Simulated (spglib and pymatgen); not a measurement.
# SnSO₄ structure problem

Space group P2₁/c (No. 14); a = 5.288 Å, b = 9.002 Å, c = 8.969 Å, α = γ = 90.00°, β = 125.62°

| atom | site | symmetry | x | y | z |
|---|---|---|---|---|---|
| Sn | 4e | 1 | 0.5311 | 0.2953 | 0.2672 |
| S | 4e | 1 | 0.0750 | 0.0839 | 0.3172 |
| O | 4e | 1 | 0.2165 | 0.1979 | 0.4657 |
| O | 4e | 1 | 0.1896 | 0.1133 | 0.2030 |
| O | 4e | 1 | 0.7324 | 0.1087 | 0.2029 |
| O | 4e | 1 | 0.8523 | 0.4328 | 0.1142 |

Problem. Which reflections appear in the electron diffraction pattern down [001]?

Solution. one of each Friedel pair, out to 0.64 1/Å (kinematic intensities, thin crystal, no double diffraction; above 0.5 % of the strongest):

```
hkl     g (1/Å)  d (Å)  I (%)
------  -------  -----  -----
020       0.222  4.501     36
100       0.233  4.299     11
120       0.322  3.109    100
1 -2 0    0.322  3.109    100
040       0.444  2.250    3.6
200       0.465  2.149     11
210       0.478  2.091     22
2 -1 0    0.478  2.091     22
140       0.502  1.994     20
1 -4 0    0.502  1.994     20
220       0.516  1.939     13
2 -2 0    0.516  1.939     13
150       0.602  1.661    0.6
1 -5 0    0.602  1.661    0.6
240       0.643  1.554    9.2
2 -4 0    0.643  1.554    9.2
```

Coordinates from mp-645709 of the Materials Project (computed, not measured). (spglib and pymatgen; tolerance 0.01 Å.)
